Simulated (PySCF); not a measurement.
Computed with PBE-D3(BJ)/def2-TZVP // r2SCAN-D4/def2-SVP run with PySCF 2.14.0. Gas-phase values, no solvent. One relaxed conformer stands for a flexible species; it need not be the lowest. 

Reference species: [Cd(OCH3)(F)] (neutral, multiplicity 1).

```json
{
  "mean_distance_from_the_central_atom_to_its_bonded_neighbours": "1.942 Å",
  "HOMO–LUMO gap": "3.27 eV",
  "charge on the central atom (Mulliken)": "0.85 e"
}
```

Changed species: [Cd(OCH3)2] (Y = OCH3; the reference has Y = F).

Question: Give the shifts of the mean distance from the central atom to its bonded neighbours, HOMO–LUMO gap and charge on the central atom (Mulliken).

Answer: the mean distance from the central atom to its bonded neighbours rises by 0.024 Å, to 1.966 Å; the HOMO–LUMO gap rises by 0.02 eV, to 3.29 eV; the charge on the central atom (Mulliken) falls by 0.11 e, to 0.74 e.
